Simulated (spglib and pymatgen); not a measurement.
Simulated powder pattern, Co Kα, λ = 1.79026 Å (kinematic, ideal powder, no thermal factors, no anomalous dispersion; the 14 strongest lines at most, above 1 %, up to 2θ = 90°):

```json
[
 {"2θ (°)": "23.22", "I/Imax (%)": "98"},
 {"2θ (°)": "32.97", "I/Imax (%)": "100"},
 {"2θ (°)": "33.17", "I/Imax (%)": "88"},
 {"2θ (°)": "47.47", "I/Imax (%)": "51"},
 {"2θ (°)": "53.35", "I/Imax (%)": "17"},
 {"2θ (°)": "53.62", "I/Imax (%)": "18"},
 {"2θ (°)": "58.76", "I/Imax (%)": "19"},
 {"2θ (°)": "59.13", "I/Imax (%)": "32"},
 {"2θ (°)": "59.25", "I/Imax (%)": "17"},
 {"2θ (°)": "69.16", "I/Imax (%)": "13"},
 {"2θ (°)": "69.62", "I/Imax (%)": "14"},
 {"2θ (°)": "74.49", "I/Imax (%)": "6.9"},
 {"2θ (°)": "78.88", "I/Imax (%)": "18"},
 {"2θ (°)": "79.21", "I/Imax (%)": "16"}
]
```

**Question.** Which structure gives this pattern?
A) AgIO3, Pbca (No. 61), a = 5.7148 Å, b = 5.9819 Å, c = 17.2487 Å, α = β = γ = 90.00°
B) K3PO4, Pnma (No. 62), a = 11.1821 Å, b = 8.0590 Å, c = 5.9352 Å, α = β = γ = 90.00°
C) K2SO4, Pnma (No. 62), a = 7.4296 Å, b = 5.7367 Å, c = 10.0158 Å, α = β = γ = 90.00°
D) KIO3, R3, hexagonal axes (No. 146), a = b = 12.5452 Å, c = 15.4976 Å, α = β = 90.00°, γ = 120.00°

**Answer.** D, KIO3, R3, hexagonal axes (No. 146), a = b = 12.5452 Å, c = 15.4976 Å, α = β = 90.00°, γ = 120.00°

Other candidates: AgIO3, DFT-relaxed, Materials Project mp-1202188; K3PO4, DFT-relaxed, Materials Project mp-557753; K2SO4, DFT-relaxed, Materials Project mp-4529.

The structure is the DFT-relaxed one (GGA, GGA+U or r2SCAN) of Materials Project entry mp-1200675. Analysis: spglib and pymatgen, 0.01 Å.
